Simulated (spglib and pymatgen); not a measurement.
A powder of Ba₂CeHfO₆ is cubic.

Simulated powder pattern, Co Kα, λ = 1.79026 Å (kinematic, ideal powder, no thermal factors, no anomalous dispersion; the 18 strongest lines at most, above 1 %, up to 2θ = 90°):

```tsv
2θ (°)	I/Imax (%)
20.59	1.5
23.81	3.0
33.93	100
48.74	28
54.95	1.3
60.71	40
71.40	18
81.45	19
```

Question: What lattice and cell parameters give these lines?

Answer: With 1/d² = (h² + k² + l²)/a², the values of sin²θ stand in the ratios 3 : 4 : 8 : 16 : 20 : 24 : 32 : 40. Centring F, a = 8.677 Å, b = 8.677 Å, c = 8.677 Å, α = 90.00°, β = 90.00°, γ = 90.00°. Lines: 20.59° (111), 23.81° (200), 33.93° (220), 48.74° (400), 54.95° (420), 60.71° (422), 71.40° (440), 81.45° (620). The structure behind the pattern has space group Fm-3m (No. 225); the lines alone need not fix it.

Coordinates from mp-1518368 of the Materials Project (computed, not measured). By spglib and pymatgen, symprec 0.01 Å.
